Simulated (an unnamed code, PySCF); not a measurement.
Caution: the highest occupied level lies above zero, so the state may not be bound. This triplet lies 0.25 eV above the relaxed singlet at the level frozen-core CCSD(T)/aug-cc-pVTZ // B3LYP-D3(BJ)/def2-TZVPD (unnamed code); other levels give the other order.

Z-matrix (Å, degrees):
```
C
H 1 1.0968
H 1 1.1071 2 105.55
H 1 1.1071 2 105.55 3 111.57
B 1 1.5983 2 112.28 4 124.22
H 5 1.2057 1 128.56 2 179.99
```
Charge -1, spin multiplicity 3.

**Question.** What is the computed total energy and highest occupied spin orbital (PBE-D3(BJ)/def2-TZVPD // B3LYP-D3(BJ)/def2-TZVPD in PySCF 2.14.0)?

**Answer.** 
```
Property                             Value
-----------------------------  -----------
total energy                   -1773.48 eV
highest occupied spin orbital      3.00 eV
```
